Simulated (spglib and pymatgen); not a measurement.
```cif
data_Br6O6Y6
_chemical_formula_sum 'Y6 Br6 O6'
_space_group_name_H-M_alt 'R-3m :H'
_space_group_IT_number 166
_space_group_name_Hall '-R 3 2"'
_cell_length_a 3.83268
_cell_length_b 3.83268
_cell_length_c 30.11590
_cell_angle_alpha 90.000
_cell_angle_beta 90.000
_cell_angle_gamma 120.000
loop_
_atom_site_label
_atom_site_type_symbol
_atom_site_symmetry_multiplicity
_atom_site_Wyckoff_symbol
_atom_site_fract_x
_atom_site_fract_y
_atom_site_fract_z
_atom_site_occupancy
Y1 Y 6 c 0.00000 0.00000 0.28623 1
Br1 Br 6 c 0.00000 0.00000 0.11088 1
O1 O 6 c 0.00000 0.00000 0.36156 1
```

Problem. Describe the stacking of atomic layers parallel to (100) and the surface mesh of an ideal cut.

Solution. Surface mesh 3.833 Å × 30.116 Å, angle 90.0°, area 115.42 Å². The stacking repeats (up to a lateral shift) every 1.106 Å. Layers (atoms within 0.1 Å grouped), per mesh:

```tsv
layer	height (Å)	atoms	gap to next (Å)
1	0.00	Br2 O2 Y2	1.11
```

Structure: Materials Project mp-754031, relaxed with DFT. (spglib and pymatgen; tolerance 0.01 Å.)
